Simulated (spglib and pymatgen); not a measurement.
Space group P4₂/mnm (No. 136); a = 6.2729 Å, b = 6.2729 Å, c = 8.9767 Å, α = 90.00°, β = 90.00°, γ = 90.00°

| atom | site | symmetry | x | y | z |
|---|---|---|---|---|---|
| Cs | 4d | -4.. | 0.0000 | 0.5000 | 0.2500 |
| H | 4f | m.2m | 0.1875 | 0.1875 | 0.0000 |
| H | 4e | 2.mm | 0.0000 | 0.0000 | 0.1854 |
| Pd | 2a | m.mm | 0.0000 | 0.0000 | 0.0000 |

Task: List all atoms of the conventional cell.

Result: 14 atoms, in fractional coordinates:

```json
[
 {"atom": "Cs", "x": "0.0000", "y": "0.5000", "z": "0.2500"},
 {"atom": "Cs", "x": "0.0000", "y": "0.5000", "z": "0.7500"},
 {"atom": "Cs", "x": "0.5000", "y": "0.0000", "z": "0.2500"},
 {"atom": "Cs", "x": "0.5000", "y": "0.0000", "z": "0.7500"},
 {"atom": "H", "x": "0.1875", "y": "0.1875", "z": "0.0000"},
 {"atom": "H", "x": "0.3125", "y": "0.6875", "z": "0.5000"},
 {"atom": "H", "x": "0.6875", "y": "0.3125", "z": "0.5000"},
 {"atom": "H", "x": "0.8125", "y": "0.8125", "z": "0.0000"},
 {"atom": "H", "x": "0.0000", "y": "0.0000", "z": "0.1854"},
 {"atom": "H", "x": "0.0000", "y": "0.0000", "z": "0.8146"},
 {"atom": "H", "x": "0.5000", "y": "0.5000", "z": "0.3146"},
 {"atom": "H", "x": "0.5000", "y": "0.5000", "z": "0.6854"},
 {"atom": "Pd", "x": "0.0000", "y": "0.0000", "z": "0.0000"},
 {"atom": "Pd", "x": "0.5000", "y": "0.5000", "z": "0.5000"}
]
```

Coordinates from mp-1183735 of the Materials Project (computed, not measured). By spglib and pymatgen, symprec 0.01 Å.
